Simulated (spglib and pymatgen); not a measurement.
Space group Fm-3m (No. 225); a = b = c = 9.463 Å, α = β = γ = 90.00°

| atom | site | symmetry | x | y | z |
|---|---|---|---|---|---|
| Cs | 8c | -43m | 0.2500 | 0.2500 | 0.2500 |
| Cs | 4b | m-3m | 0.5000 | 0.5000 | 0.5000 |
| V | 4a | m-3m | 0.0000 | 0.0000 | 0.0000 |
| F | 24e | 4m.m | 0.0000 | 0.0000 | 0.2056 |

Q: Generate every atomic position in the conventional cell.

A: 40 atoms, in fractional coordinates:

| atom | x | y | z |
|---|---|---|---|
| Cs | 0.2500 | 0.2500 | 0.2500 |
| Cs | 0.2500 | 0.2500 | 0.7500 |
| Cs | 0.2500 | 0.7500 | 0.2500 |
| Cs | 0.2500 | 0.7500 | 0.7500 |
| Cs | 0.7500 | 0.2500 | 0.2500 |
| Cs | 0.7500 | 0.2500 | 0.7500 |
| Cs | 0.7500 | 0.7500 | 0.2500 |
| Cs | 0.7500 | 0.7500 | 0.7500 |
| Cs | 0.0000 | 0.0000 | 0.5000 |
| Cs | 0.0000 | 0.5000 | 0.0000 |
| Cs | 0.5000 | 0.0000 | 0.0000 |
| Cs | 0.5000 | 0.5000 | 0.5000 |
| V | 0.0000 | 0.0000 | 0.0000 |
| V | 0.0000 | 0.5000 | 0.5000 |
| V | 0.5000 | 0.0000 | 0.5000 |
| V | 0.5000 | 0.5000 | 0.0000 |
| F | 0.0000 | 0.0000 | 0.2056 |
| F | 0.0000 | 0.0000 | 0.7944 |
| F | 0.0000 | 0.2056 | 0.0000 |
| F | 0.0000 | 0.2944 | 0.5000 |
| F | 0.0000 | 0.5000 | 0.2944 |
| F | 0.0000 | 0.5000 | 0.7056 |
| F | 0.0000 | 0.7056 | 0.5000 |
| F | 0.0000 | 0.7944 | 0.0000 |
| F | 0.2056 | 0.0000 | 0.0000 |
| F | 0.2056 | 0.5000 | 0.5000 |
| F | 0.2944 | 0.0000 | 0.5000 |
| F | 0.2944 | 0.5000 | 0.0000 |
| F | 0.5000 | 0.0000 | 0.2944 |
| F | 0.5000 | 0.0000 | 0.7056 |
| F | 0.5000 | 0.2056 | 0.5000 |
| F | 0.5000 | 0.2944 | 0.0000 |
| F | 0.5000 | 0.5000 | 0.2056 |
| F | 0.5000 | 0.5000 | 0.7944 |
| F | 0.5000 | 0.7056 | 0.0000 |
| F | 0.5000 | 0.7944 | 0.5000 |
| F | 0.7056 | 0.0000 | 0.5000 |
| F | 0.7056 | 0.5000 | 0.0000 |
| F | 0.7944 | 0.0000 | 0.0000 |
| F | 0.7944 | 0.5000 | 0.5000 |

The structure is the DFT-relaxed one (GGA, GGA+U or r2SCAN) of Materials Project entry mp-1206041. By spglib and pymatgen, symprec 0.01 Å.
